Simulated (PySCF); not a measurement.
Gas-phase reaction: 4 GeHCl3 → 2 GeCl3 + 3 Cl2 + 2 GeH2

Energies from PySCF (xtb for GFN2), thermal terms from the rigid-rotor harmonic-oscillator model, ideal gas at 1 bar. † marks an energy on the PBE0/def2-TZVP geometry and frequencies; other levels use their own. MP2 freezes the core. Open shells (unrestricted): GeCl3 (multiplicity 2); the rest are closed-shell singlets. GFN2 has no spin-polarisation term. Ge: all electrons, no relativistic terms. GeCl3, GeH2: computed as isolated molecules; such fragments, hydroxides, amides, oligomers or adducts are transient or little studied in the gas. MP2 isn't extrapolated to the basis-set limit.

```json
[
 {"level": "BLYP/def2-TZVP†", "ΔH°(298 K), kJ": "1263"},
 {"level": "GFN2-xTB", "ΔH°(298 K), kJ": "(withheld)"},
 {"level": "M06-2X/def2-TZVP†", "ΔH°(298 K), kJ": "1500"},
 {"level": "MP2/def2-SVP†", "ΔH°(298 K), kJ": "(withheld)"},
 {"level": "LDA/def2-TZVP†", "ΔH°(298 K), kJ": "1499"},
 {"level": "ωB97M-V/def2-TZVP†", "ΔH°(298 K), kJ": "(withheld)"}
]
```

Task: Complete the blanks.

Result: 
- GFN2-xTB, ΔH°(298 K), kJ: 1097
- MP2/def2-SVP†, ΔH°(298 K), kJ: 1620
- ωB97M-V/def2-TZVP†, ΔH°(298 K), kJ: 1461
